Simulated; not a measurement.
Output of an unnamed-code run (abridged):

```
WARN the atoms were moved onto the symmetric positions of the space group found under crystal.symmetry.tolerance 1.0e-5 (fractional …
WARN dft: RAYON_NUM_THREADS=1 ignored (pool sized by the plan → 1); use --threads N
Pseudopotentials: kind: paw
Pseudopotential: Sc, paw, valence charge 11
Pseudopotential: V, paw, valence charge 13
Crystal: 8 atoms, lattice volume = 171.073 Å³
Basis set: ecut = 420 eV, 3401 PW (Γ), exchange–correlation on 90×90×72 points (8 copies of the dense FFT grid, shifted against one another)
Bands: 58, of which v1, the nominal top of the filled ones, is band 46 counted from 1 (45 counted from 0)
Symmetry: 24 space group operations
Space group: P63/mmc (ITA 194), of the structure as read, at distance tolerance 5.6e-5 Å
Magnetic group: BNS 194.263 (UNI 1493), of the structure as read, at distance tolerance 5.6e-5 Å
k-points: 20 of 150
PAW frozen core: Sc, regenerated for the run's functional, and the local potential with it
PAW frozen core: V, regenerated for the run's functional, and the local potential with it
Initial density: superposition of atomic densities (chi_scale 0.1, normalization cell)
Starting moments: Σ|m| = 4 μB on 2 of 8 sites
Initial wavefunctions: pseudopotential atomic-orbital guess
Eigensolver: davidson
Functional: x = pbesol(κ = 0.804, μ = 0.12345679012345678), c = pbesol(β = 0.046)
iter 1 solved again at ethr=2.85e-3 eV; its pass at ethr=3.10e-3 eV (dr2=2.63e0 eV) is discarded
SCF iter   1: F=—  HF=-18438.211782 eV  |F-HF|=—  |Δ(HF+E_count)|=         —  Δρ=4.21e-2 (↑4.21e-2 ↓1.89e-2)  dr2=2.71e0  dr2_m=1.11e0  M=1.904 μB ∫|m|=2.828 μB  β_m=0.30  ethr=2.85e-3  ⟨swp⟩=1.0  Hψ=11014  notcnv=0
Mixer restart at iter 1: flushing history
all-band conjugate gradients solve this SCF's bands
preconditioner: auto → Kerker (q_TF=auto, 2.460 Å⁻¹)
spin=Collinear: Kerker preconditioning applied to the charge; magnetization (m = ρ↑ − ρ↓) channel mixes plain (no charge-response kernel on spin).
SCF iter   2: F=—  HF=-18437.061380 eV  |F-HF|=—  |Δ(HF+E_count)|=    1.15e0  Δρ=2.25e-2 (↑2.25e-2 ↓1.69e-2)  dr2=1.09e0  dr2_m=4.40e-1  M=1.972 μB ∫|m|=2.942 μB  β_m=0.49  ethr=2.85e-3  ⟨swp⟩=2.5  Hψ=3279  notcnv=0
SCF iter   3: F=—  HF=-18436.984003 eV  |F-HF|=—  |Δ(HF+E_count)|=   7.74e-2  Δρ=4.96e-3 (↑4.96e-3 ↓4.57e-3)  dr2=2.79e-1  dr2_m=6.41e-3  M=2.166 μB ∫|m|=3.374 μB  β_m=0.61  ethr=1.18e-3  ⟨swp⟩=2.4  Hψ=3457  notcnv=0  defer=48
SCF iter   4: F=—  HF=-18437.103186 eV  |F-HF|=—  |Δ(HF+E_count)|=   1.19e-1  Δρ=6.08e-3 (↑6.08e-3 ↓3.15e-3)  dr2=8.27e-2  dr2_m=2.88e-2  M=2.455 μB ∫|m|=3.837 μB  β_m=0.80  ethr=3.03e-4  ⟨swp⟩=2.1  Hψ=3402  notcnv=0  defer=142
SCF iter   5: F=—  HF=-18437.118543 eV  |F-HF|=—  |Δ(HF+E_count)|=   1.54e-2  Δρ=2.45e-3 (↑2.00e-3 ↓2.45e-3)  dr2=1.71e-3  dr2_m=7.48e-3  M=2.789 μB ∫|m|=4.404 μB  β_m=0.90  ethr=8.99e-5  ⟨swp⟩=2.1  Hψ=2974  notcnv=0  defer=144
SCF iter   6: F=—  HF=-18437.116832 eV  |F-HF|=—  |Δ(HF+E_count)|=   1.71e-3  Δρ=1.53e-3 (↑1.53e-3 ↓2.67e-4)  dr2=5.44e-3  dr2_m=9.70e-4  M=2.859 μB ∫|m|=4.611 μB  β_m=0.95  ethr=1.86e-6  ⟨swp⟩=3.0  Hψ=4541  notcnv=0  defer=144
SCF iter   7: F=—  HF=-18437.120896 eV  |F-HF|=—  |Δ(HF+E_count)|=   4.06e-3  Δρ=7.09e-4 (↑7.09e-4 ↓1.71e-4)  dr2=1.60e-3  dr2_m=1.33e-4  M=2.924 μB ∫|m|=4.763 μB  β_m=0.98  ethr=1.86e-6  ⟨swp⟩=2.7  Hψ=4060  notcnv=0  defer=140
SCF iter   8: F=—  HF=-18437.121201 eV  |F-HF|=—  |Δ(HF+E_count)|=   3.05e-4  Δρ=1.36e-4 (↑1.36e-4 ↓5.63e-5)  dr2=8.18e-5  dr2_m=4.88e-6  M=2.932 μB ∫|m|=4.789 μB  β_m=0.99  ethr=1.74e-6  ⟨swp⟩=2.0  Hψ=2895  notcnv=0  defer=142
SCF iter   9: F=—  HF=-18437.121209 eV  |F-HF|=—  |Δ(HF+E_count)|=   8.21e-6  Δρ=5.99e-5 (↑5.99e-5 ↓2.97e-5)  dr2=2.94e-6  dr2_m=3.06e-6  M=2.929 μB ∫|m|=4.787 μB  β_m=0.97  ethr=8.89e-8  ⟨swp⟩=2.0  Hψ=2886  notcnv=0  defer=142
SCF iter  10: F=—  HF=-18437.121211 eV  |F-HF|=—  |Δ(HF+E_count)|=   1.57e-6  Δρ=2.00e-5 (↑2.00e-5 ↓4.25e-6)  dr2=8.12e-7  dr2_m=2.04e-7  M=2.930 μB ∫|m|=4.792 μB  β_m=0.90  ethr=3.20e-9  ⟨swp⟩=2.0  Hψ=3560  notcnv=0  defer=142
SCF iter  11: F=—  HF=-18437.121211 eV  |F-HF|=—  |Δ(HF+E_count)|=   1.71e-7  Δρ=2.66e-6 (↑2.66e-6 ↓1.17e-6)  dr2=1.20e-8  dr2_m=4.18e-9  M=2.931 μB ∫|m|=4.793 μB  β_m=0.89  ethr=8.82e-10  ⟨swp⟩=2.0  Hψ=2866  notcnv=0  defer=142
SCF iter  12: F=-18437.121211 eV  HF=-18437.121211 eV  |F-HF|=1.28e-8  |Δ(HF+E_count)|=   1.48e-9  Δρ=1.63e-6 (↑1.63e-6 ↓4.58e-7)  dr2=1.43e-8  dr2_m=6.20e-10  M=2.931 μB ∫|m|=4.793 μB  ethr=1.30e-11  ⟨swp⟩=7.4  Hψ=7160  notcnv=0
SCF 1 converged in 12 iterations: F = -18437.121211 eV  dr2 = 1.43e-8
SCF converged after 12 iterations
Magnetization: 2.9307 μB (47.4654 up, 44.5346 down)
Absolute magnetization: 4.7975 μB (∫|ρ↑−ρ↓|, with the PAW one-centre terms)
Spin contamination: 0.7034 ħ² per cell (⟨S²⟩ above its minimum at these occupations)
Per-site moments (μB) at R_I (Å): [(-0.10625472936723344, 1.252661753651425), (-0.10625472936723358, 1.2526617536514248), (-0.10625472936723464, 1.2526617536514248), (-0.10625472936723403, 1.2526617536514248), (-0.1062547293672334, [...]
Free energy (F): -18437.121211 eV
Harris-Foulkes:  -18437.121211 eV  (|F-HF|=1.28e-8)
Internal energy: -18437.060949 eV  (E = F + TS)
E sigma→0 (E₀):  -18437.091080 eV
Entropy (-TS):   -0.060262 eV (-7.533 meV/atom)
Fermi energy:    10.536593 eV
--- Per-component energies (eV) ---
  E_band       = -1355.476785
  E_kinetic    = 2230.128521
  E_local      = -7216.493982  (includes V_loc(G=0)·N_el)
  E_nonlocal   = 424.018870
  E_hartree    = 2697.779620
  E_xc         = -874.499797
  E_vxc        = -1095.000999  (∫ρ·V_xc dr)
  E_paw        = -7767.519793  (= ΣΔE_a)
  E_vpaw       = -1093.684224  (= ΣTr[D̂ρ^β])
  E_aug_tail   = 0.000590  (compensation charges beyond the density's cutoff)
  E_ewald      = -7931.548486
  E_core_change = 1.073508  (= ΣΔE_core)
  E_smearing   = -0.060262  (= −TS)
  E_closure    = 0.000000  (closes the sum)
  Σ components = -18437.121211   (vs F -18437.121211, Δ=0.00e0)
--- Forces (eV/Å), atoms counted from 1 ---
  atom   1  Sc     0.01395354     0.00805608    -0.00000000
  atom   2  Sc    -0.01395354    -0.00805608     0.00000000
  atom   3  Sc    -0.00000000     0.01611216    -0.00000000
  atom   4  Sc     0.00000000    -0.01611216     0.00000000
  atom   5  Sc    -0.01395354     0.00805608    -0.00000000
  atom   6  Sc     0.01395354    -0.00805608     0.00000000
  atom   7  V     -0.00000000    -0.00000000    -0.00000000
  atom   8  V     -0.00000000     0.00000000     0.00000000
  max |Σ_I F_I| component: 2.49e-17 eV/Å
--- Stress (GPa, compression-positive) ---
       -2.462303      -0.000000       0.000000
       -0.000000      -2.462303       0.000000
        0.000000       0.000000      -3.111752
  P = ⅓ Tr σ = -2.6788 GPa (-26.788 kbar)
  The stress holds the Pulay correction. Without it, at fixed plane waves, as pw.x and ABINIT print it: P = -2.6963 GPa
--- Band table (eV; the first three rows and the last of 40) ---
  k-point 0 ↑: bands = ["-53.7584", "-53.7582", "-38.4010", "-38.3348", "-38.3348", "-38.3237", "-38.2974", "-38.2974", "-27.7188", "-27.7188", "-27.7170", "-27.7170", "-27.6931", "-27.6915", "-17.3543", "-17.3322", "-17.2377", "-17.1836", [...]
  k-point 1 ↑: bands = ["-53.7584", "-53.7582", "-38.3959", "-38.3323", "-38.3323", "-38.3290", "-38.2999", "-38.2999", "-27.7188", "-27.7188", "-27.7172", "-27.7172", "-27.6929", "-27.6915", "-17.3509", "-17.3319", "-17.2451", "-17.2451", [...]
  k-point 2 ↑: bands = ["-53.7583", "-53.7583", "-38.3819", "-38.3433", "-38.3254", "-38.3254", "-38.3067", "-38.3067", "-27.7186", "-27.7186", "-27.7177", "-27.7177", "-27.6923", "-27.6915", "-17.3430", "-17.3321", "-17.2770", "-17.2770", [...]
  k-point 19 ↓: bands = ["-52.1774", "-52.1774", "-38.4316", "-38.4316", "-38.4140", "-38.4140", "-38.3991", "-38.3991", "-26.1403", "-26.1403", "-26.1379", "-26.1379", "-26.1375", "-26.1375", "-17.3627", "-17.3627", "-17.3176", "-17.3176", [...]
```

The structure:

```
CELL_PARAMETERS angstrom
      6.33422     0.00000     0.00000
     -3.16711     5.48559     0.00000
      0.00000     0.00000     4.92338
ATOMIC_POSITIONS crystal
  Sc 0.34251 0.17125 0.75000
  Sc 0.65749 0.82874 0.25000
  Sc 0.17125 0.34251 0.25000
  Sc 0.82874 0.65749 0.75000
  Sc 0.82874 0.17125 0.75000
  Sc 0.17125 0.82874 0.25000
  V  0.66667 0.33333 0.25000
  V  0.33333 0.66667 0.75000
```
Moments meant for the start (each program seeds them in its own way; μB, in the order of the atoms Sc Sc Sc Sc Sc Sc V V): 0.0 0.0 0.0 0.0 0.0 0.0 2.0 2.0.

**Question.** Write an input that gives this output.

**Answer.** Other spellings and defaults could give the same log, and not every line can be read from it. The input that was run (DFT, PBEsol, plane waves, default PAW files made with PBE):

Input for the unnamed code:
```yaml
crystal:
  lattice:
    - [6.334220, 0.000000, 0.000000]
    - [-3.167110, 5.485595, 0.000000]
    - [0.000000, 0.000000, 4.923380]
  atoms:
    - { symbol: Sc, position_ang: [1.627150, 0.939436, 3.692535] }
    - { symbol: Sc, position_ang: [1.539960, 4.546159, 1.230845] }
    - { symbol: Sc, position_ang: [-0.000000, 1.878871, 1.230845] }
    - { symbol: Sc, position_ang: [3.167110, 3.606724, 3.692535] }
    - { symbol: Sc, position_ang: [4.707070, 0.939436, 3.692535] }
    - { symbol: Sc, position_ang: [-1.539960, 4.546159, 1.230845] }
    - { symbol: V, position_ang: [3.167113, 1.828530, 1.230845], spin: 2.0 }
    - { symbol: V, position_ang: [-0.000003, 3.657065, 3.692535], spin: 2.0 }
basis:
  ecutwfc: 420.0 eV
kpoints:
  mp_grid:
    grid: [5, 5, 6]
hamiltonian:
  xc: pbesol
  pseudopotentials:
    kind: paw
magnetization:
  spin_polarized: true
scf:
  occupations:
    method: gaussian
    width: 0.1 eV
output:
  forces: true
  eigenvalues: true
  stress: true
```

The starting cell comes from a database of computed structures (which also holds hypothetical and non-ambient phases and stackings), without a prior relaxation at this level. The magnetic order is the one reached from the typed start; others were not searched systematically. The unnamed code's pressure includes its estimate of the finite-basis (Pulay) stress.

The unnamed code is a program for electronic structure.
